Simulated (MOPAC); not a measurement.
MOPAC input (PM3):

```
PM3 FORCE THERMO(298,298) PRECISE LET GEO-OK AUX(PRECISION=9) THREADS=1
H4Si2

Si   -0.92304083 1   -0.03224968 1    0.03594716 1
Si    0.92304083 1    0.03224968 1   -0.03594716 1
H    -1.79393639 1    1.16350022 1    0.00238593 1
H    -1.70324708 1   -1.28568875 1    0.13379961 1
H     1.79393639 1   -1.16350022 1   -0.00238593 1
H     1.70324708 1    1.28568875 1   -0.13379961 1
```

Output:

```
 *******************************************************************************
 **                                                                           **
 **                              MOPAC v23.2.5                                **
 **                                                                           **
 *******************************************************************************
 ** MOPAC's Digital Object Identifier: https://doi.org/10.5281/zenodo.6511958 **
 **                                                                           **
 ** Please cite the open-source release paper for use of this MOPAC version:  **
 ** J. E. Moussa and J. J. P. Stewart (2026)                                  **
 ** MOPAC: An open-source semiempirical molecular orbital program             **
 ** J. Open Source Softw., 11(119), 8025, https://doi.org/10.21105/joss.08025 **
 *******************************************************************************

                              PM3 CALCULATION RESULTS

 *******************************************************************************
 *  PM3        - The PM3 Hamiltonian to be used
 *  GEO-OK     - OVERRIDE INTERATOMIC DISTANCE AND OTHER SAFETY CHECKS
 *  LET        - OVERRIDE SOME SAFETY CHECKS
 *  PRECISE    - TIGHTER CRITERIA TO BE USED
 *  FORCE      - FORCE CALCULATION SPECIFIED
 *  AUX        - OUTPUT AUXILIARY INFORMATION
 *  THERMO     - THERMODYNAMIC QUANTITIES TO BE CALCULATED
 *******************************************************************************
PM3 FORCE THERMO(298,298) PRECISE LET GEO-OK AUX(PRECISION=9) THREADS=1
 H4Si2

   ATOM   CHEMICAL          X               Y               Z
  NUMBER   SYMBOL      (ANGSTROMS)     (ANGSTROMS)     (ANGSTROMS)

     1      Si         -0.92304083  *  -0.03224968  *   0.03594716  *
     2      Si          0.92304083  *   0.03224968  *  -0.03594716  *
     3       H         -1.79393639  *   1.16350022  *   0.00238593  *
     4       H         -1.70324708  *  -1.28568875  *   0.13379961  *
     5       H          1.79393639  *  -1.16350022  *  -0.00238593  *
     6       H          1.70324708  *   1.28568875  *  -0.13379961  *

          CARTESIAN COORDINATES

    NO.       ATOM           X           Y           Z

     1        Si         -0.9230     -0.0322      0.0359
     2        Si          0.9230      0.0322     -0.0359
     3         H         -1.7939      1.1635      0.0024
     4         H         -1.7032     -1.2857      0.1338
     5         H          1.7939     -1.1635     -0.0024
     6         H          1.7032      1.2857     -0.1338

  H: (PM3): J. J. P. STEWART, J. COMP. CHEM. 10, 209 (1989).
 Si: (PM3): J. J. P. STEWART, J. COMP. CHEM. 10, 209 (1989).

           Empirical Formula: H4 Si2  =     6 atoms

      MOLECULAR POINT GROUP   :   D2h

      RHF CALCULATION, NO. OF DOUBLY OCCUPIED LEVELS = 6

          HEAT OF FORMATION =      56.798002 KCALS/MOLE

          CARTESIAN COORDINATE DERIVATIVES
[...]
 TRAVEL (Ang.)       0.5666         Si2 -- H 6         +24.7% ( 41.2%)      1.8%
 REDUCED MASS        0.2598         Si2 -- H 5         +24.7% ( 41.2%)      1.8%
 EFFECTIVE MASS      1.5459
 FORCE CONSTANT      0.1001

 VIBRATION          8    2Ag         ATOM PAIR     ENERGY CONTRIBUTION    RADIAL
 FREQUENCY           842.55         Si2 -- H 5         +24.5% ( 39.1%)      1.3%
 TRANSITION DIPOLE   0.0000         Si1 -- H 3         +24.5% ( 39.1%)      1.3%
 TRAVEL (Ang.)       0.5674         Si2 -- H 6         +24.5% ( 39.1%)      1.3%
 REDUCED MASS        0.2486         Si1 -- H 4         +24.5% ( 39.1%)      1.3%
 EFFECTIVE MASS      1.4436
 FORCE CONSTANT      0.1040

 VIBRATION          9    2B3g        ATOM PAIR     ENERGY CONTRIBUTION    RADIAL
 FREQUENCY          1857.12         Si1 -- H 3         +24.9% ( 50.5%)     98.6%
 TRANSITION DIPOLE   0.0000         Si1 -- H 4         +24.9% ( 50.5%)     98.6%
 TRAVEL (Ang.)       0.3763         Si2 -- H 5         +24.9% ( 50.5%)     98.6%
 REDUCED MASS        0.2564         Si2 -- H 6         +24.9% ( 50.5%)     98.6%
 EFFECTIVE MASS      1.4219
 FORCE CONSTANT      0.5210

 VIBRATION         10    2B2u        ATOM PAIR     ENERGY CONTRIBUTION    RADIAL
 FREQUENCY          1857.49         Si2 -- H 5         +24.9% ( 50.5%)     98.4%
 TRANSITION DIPOLE   0.1458         Si2 -- H 6         +24.9% ( 50.5%)     98.4%
 TRAVEL (Ang.)       0.3742         Si1 -- H 3         +24.9% ( 50.5%)     98.4%
 REDUCED MASS        0.2592         Si1 -- H 4         +24.9% ( 50.5%)     98.4%
 EFFECTIVE MASS      1.4466
 FORCE CONSTANT      0.5270

 VIBRATION         11    2B1u        ATOM PAIR     ENERGY CONTRIBUTION    RADIAL
 FREQUENCY          1872.03         Si1 -- H 4         +25.0% ( 49.5%)     98.5%
 TRANSITION DIPOLE   0.1472         Si1 -- H 3         +25.0% ( 49.5%)     98.5%
 TRAVEL (Ang.)       0.3814         Si2 -- H 6         +25.0% ( 49.5%)     98.5%
 REDUCED MASS        0.2476         Si2 -- H 5         +25.0% ( 49.5%)     98.5%
 EFFECTIVE MASS      1.1919
 FORCE CONSTANT      0.5113

 VIBRATION         12    3Ag         ATOM PAIR     ENERGY CONTRIBUTION    RADIAL
 FREQUENCY          1874.62         Si2 -- H 6         +25.0% ( 49.5%)     98.4%
 TRANSITION DIPOLE   0.0000         Si2 -- H 5         +25.0% ( 49.5%)     98.4%
 TRAVEL (Ang.)       0.3811         Si1 -- H 4         +25.0% ( 49.5%)     98.4%
 REDUCED MASS        0.2477         Si1 -- H 3         +25.0% ( 49.5%)     98.4%
 EFFECTIVE MASS      1.2181
 FORCE CONSTANT      0.5128

      SYMMETRY NUMBER FOR POINT-GROUP D2h =  4

          SYSTEM IS A GROUND STATE

 H4Si2

          MOLECULE IS NOT LINEAR

          THERE ARE 12 GENUINE VIBRATIONS IN THIS SYSTEM
          THIS THERMODYNAMICS CALCULATION IS LIMITED TO
          MOLECULES WHICH HAVE NO INTERNAL ROTATIONS

                    CALCULATED THERMODYNAMIC PROPERTIES
                                          *
   TEMP. (K)   PARTITION FUNCTION   H.O.F.    ENTHALPY  HEAT CAPACITY ENTROPY
                                   KCAL/MOL   CAL/MOLE    CAL/K/MOL  CAL/K/MOL

 298.00  VIB.     0.2192D+01                  1049.1661     9.0783     5.0803
         ROT.     0.2977D+04                   888.2803     2.9808    18.8759
         INT.     0.6526D+04                  1937.4464    12.0591    23.9562
         TRA.     0.4516D+27                  1480.4672     4.9680    38.2031
         TOT.                       56.798    3417.9135    17.0272    62.1593

   *: NOTE: HEATS OF FORMATION ARE RELATIVE TO THE
            ELEMENTS IN THEIR STANDARD STATE AT 298K
              (=  Standard Enthalpy of Formation).

            Hvib:  Zero-point energy is not included.
                   frequencies of less than zero cm-1 are not included.
            Hrot = (3/2)RT
            Htra = (3/2)RT + pV = (5/2)RT

            Heat capacity is Cp, not Cv

          For more information, see: HTTP://OpenMOPAC.net/Manual/thermochemistry.html

           FORCE CONSTANT IN CARTESIAN COORDINATES (Millidynes/A)

    ATOM   CHEMICAL       X               Y               Z
   NUMBER   SYMBOL  FORCE CONSTANT  FORCE CONSTANT  FORCE CONSTANT

      1      Si        3.386385        3.061600        0.420621
      2      Si        3.386385        3.061600        0.420621
      3       H        0.780824        1.458852        0.119452
      4       H        0.780823        1.458853        0.119452
      5       H        0.780824        1.458852        0.119452
      6       H        0.780823        1.458853        0.119452

 **********************
 *                    *
 * JOB ENDED NORMALLY *
 *                    *
 **********************

 == MOPAC DONE ==
```
